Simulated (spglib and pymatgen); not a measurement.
Film: SmAgO2, R-3m, hexagonal axes (No. 166), a = b = 3.6337 Å, c = 18.6121 Å, α = β = 90.00°, γ = 120.00°.

Substrate: InP, F-43m (No. 216), a = b = c = 5.9039 Å, α = β = γ = 90.00°; face (001).

Find a small coincidence cell for low-index faces of SmAgO2 on InP (001), and its misfit.

Several could match; the one computed here: lattice matching after Zur and McGill, cells up to 250 Å², about 3 % in length and 1 % in angle, strain as put on the film; geometry alone, chemistry at the interface ignored.

```json
[
 {"film face": "(001)", "film meshes": "19", "substrate meshes": "12", "area (Å²)": "209.1", "side 1 (Å)": "9.33", "side 2 (Å)": "22.48", "angle (°)": "85.2", "strain 1 (%)": "-2.9", "strain 2 (%)": "-0.9"},
 {"film face": "(100)", "film meshes": "none", "substrate meshes": "–", "area (Å²)": "–", "side 1 (Å)": "–", "side 2 (Å)": "–", "angle (°)": "–", "strain 1 (%)": "–", "strain 2 (%)": "–"},
 {"film face": "(110)", "film meshes": "4", "substrate meshes": "9", "area (Å²)": "156.9", "side 1 (Å)": "12.52", "side 2 (Å)": "13.20", "angle (°)": "71.6", "strain 1 (%)": "-0.5", "strain 2 (%)": "+0.8"},
 {"film face": "(012)", "film meshes": "none", "substrate meshes": "–", "area (Å²)": "–", "side 1 (Å)": "–", "side 2 (Å)": "–", "angle (°)": "–", "strain 1 (%)": "–", "strain 2 (%)": "–"}
]
```

InP: Structure: Materials Project mp-20351, relaxed with DFT.

Coordinates from mp-753226 of the Materials Project (computed, not measured). By spglib and pymatgen, symprec 0.01 Å.
